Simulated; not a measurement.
Some atoms of an NVE trajectory of composition Si7Ge, cell Si56Ge8, brought to this temperature after a much hotter stage [in the run: it was liquid; mean temperature 2057 K (target 2060 K); density 2.76 g/cm³, volume +7 % from the start cell's]; time step 2.0 fs, velocity Verlet. Computed with PBE (plane waves, norm-conserving potentials). On the run's last frame a denser k-mesh moved the forces by 0.096 eV/Å rms, the static pressure by 0.08 GPa and the free energy by 5 meV/atom, which is about how far such values are converged.

```csv
atom,mass (u),x y z (Å),v (Å/fs),F (eV/Å)
Si4,28.085,16.39723 0.08473 -2.91753,0.007965 -0.010183 -0.002497,0.7061 -1.2497 -0.4878
Si11,28.085,7.20310 16.22424 0.53857,0.002237 -0.002556 0.011030,-0.4523 0.3612 0.5582
Si21,28.085,6.82212 6.53961 4.47719,-0.002718 0.001125 0.000803,-0.4352 0.6037 0.0110
Si36,28.085,10.47493 -1.49339 6.16989,-0.007463 0.009638 -0.006667,0.2251 0.3163 0.1913
Si47,28.085,7.15871 -12.81922 1.89266,0.002743 -0.000855 0.000429,0.0918 -0.2311 -0.5299
Si56,28.085,2.65322 1.71990 14.67157,-0.005154 0.018600 -0.005685,0.9064 -0.3234 -1.1063
```

Q: Give their positions one step later.

A: x' = x + vΔt + FΔt²/(2m), with 1 eV/(Å·u) = 0.0096485 Å/fs².
```
atom               x' y' z' (Å)
----  -------------------------
Si4   16.41364 0.06351 -2.92286
Si11   7.20726 16.21937 0.56101
Si21    6.81638 6.54228 4.47881
Si36  10.46016 -1.47390 6.15668
Si47  7.16425 -12.82109 1.89315
Si56   2.64354 1.75688 14.65944
```
